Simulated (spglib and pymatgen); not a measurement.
Space group P6₃/mmc (No. 194); a = 7.4388 Å, b = 7.4388 Å, c = 5.8251 Å, α = 90.00°, β = 90.00°, γ = 120.00°

```tsv
atom	site	symmetry	x	y	z
Pm	6h	mm2	0.1667	0.3334	0.2500
Sm	2d	-6m2	0.6667	0.3333	0.2500
```

**Question.** List all atoms of the conventional cell.

**Answer.** 8 atoms, in fractional coordinates:

| atom | x | y | z |
|---|---|---|---|
| Pm | 0.1667 | 0.3333 | 0.2500 |
| Pm | 0.1667 | 0.8333 | 0.2500 |
| Pm | 0.3333 | 0.1667 | 0.7500 |
| Pm | 0.6667 | 0.8333 | 0.2500 |
| Pm | 0.8333 | 0.1667 | 0.7500 |
| Pm | 0.8333 | 0.6667 | 0.7500 |
| Sm | 0.3333 | 0.6667 | 0.7500 |
| Sm | 0.6667 | 0.3333 | 0.2500 |

Structure: Materials Project mp-1186541, relaxed with DFT. By spglib and pymatgen, symprec 0.01 Å.
